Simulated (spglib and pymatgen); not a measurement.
## Pr$_{2}$ScSi$_{2}$ in P4/mbm

```cif
data_Pr4Sc2Si4
_chemical_formula_sum 'Pr4 Sc2 Si4'
_space_group_name_H-M_alt 'P4/mbm'
_space_group_IT_number 127
_space_group_name_Hall '-P 4 2ab'
_cell_length_a 7.42332
_cell_length_b 7.42332
_cell_length_c 4.48062
_cell_angle_alpha 90.000
_cell_angle_beta 90.000
_cell_angle_gamma 90.000
loop_
_atom_site_label
_atom_site_type_symbol
_atom_site_symmetry_multiplicity
_atom_site_Wyckoff_symbol
_atom_site_fract_x
_atom_site_fract_y
_atom_site_fract_z
_atom_site_occupancy
Pr1 Pr 4 h 0.17761 0.32239 0.50000 1
Sc1 Sc 2 a 0.00000 0.00000 0.00000 1
Si1 Si 4 g 0.38289 0.11711 0.00000 1
```

Problem. What layers does a cut along (110) meet, and what is the surface unit cell?

Solution. Surface mesh 4.481 Å × 10.498 Å, angle 90.0°, area 47.04 Å². The stacking repeats (up to a lateral shift) every 5.249 Å. Layers (atoms within 0.1 Å grouped), per mesh:

| layer | height (Å) | atoms | gap to next (Å) |
|---|---|---|---|
| 1 | 0.00 | Si | 0.64 |
| 2 | 0.64 | Pr | 0.76 |
| 3 | 1.40 | Sc2 | 0.76 |
| 4 | 2.16 | Pr | 0.64 |
| 5 | 2.79 | Si | 1.23 |
| 6 | 4.02 | Si2 Pr2 | 1.23 |

Coordinates from mp-1205499 of the Materials Project (computed, not measured). (spglib and pymatgen; tolerance 0.01 Å.)
